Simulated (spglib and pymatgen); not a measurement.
Space group Fdd2 (No. 43); a = 12.0085 Å, b = 12.9791 Å, c = 21.9533 Å, α = β = γ = 90.00°

```json
[
 {"atom": "Zr", "site": "8a", "symmetry": "..2", "x": "0.2500", "y": "0.2500", "z": "0.1240"},
 {"atom": "Se", "site": "16b", "symmetry": "1", "x": "0.0057", "y": "0.2239", "z": "0.4560"},
 {"atom": "Cl", "site": "16b", "symmetry": "1", "x": "0.1275", "y": "0.1723", "z": "0.0466"},
 {"atom": "Cl", "site": "16b", "symmetry": "1", "x": "0.1077", "y": "0.1718", "z": "0.3803"},
 {"atom": "Cl", "site": "16b", "symmetry": "1", "x": "0.1347", "y": "0.1504", "z": "0.7026"},
 {"atom": "Cl", "site": "16b", "symmetry": "1", "x": "0.1354", "y": "0.1667", "z": "0.2049"},
 {"atom": "Cl", "site": "16b", "symmetry": "1", "x": "0.3692", "y": "0.0937", "z": "0.1253"},
 {"atom": "Cl", "site": "16b", "symmetry": "1", "x": "0.1112", "y": "0.1641", "z": "0.5288"}
]
```

Task: Do the factor-group analysis of the Γ-point phonons.

Result: Point group mm2, 30 atoms in the primitive cell, 90 modes. Γ = 22A1 + 22A2 + 23B1 + 23B2. Acoustic: A1 + B1 + B2. IR active: 21A1 + 22B1 + 22B2. Raman active: 21A1 + 22A2 + 22B1 + 22B2. Silent: none. (Labels as in phonopy's character tables, standard setting.)

Task: Which tensor components does the point group allow?

Result: 
* **Point group**: mm2
* **Centre of inversion**: no
* **Chiral (Sohncke) group**: no
* **Spontaneous polarisation**: allowed, components z
* **Dielectric tensor**: 3 independent; non-zero ε11, ε22, ε33
* **Piezoelectric tensor**: 5 independent; non-zero d15, d24, d31, d32, d33
* **Elastic tensor**: 9 independent; non-zero C11, C12, C13, C22, C23, C33, C44, C55, C66

(Cartesian frame: a along x, b in the xy plane; Voigt indices.)

Structure: Materials Project mp-570544, relaxed with DFT. Worked out with spglib and pymatgen to 0.01 Å.
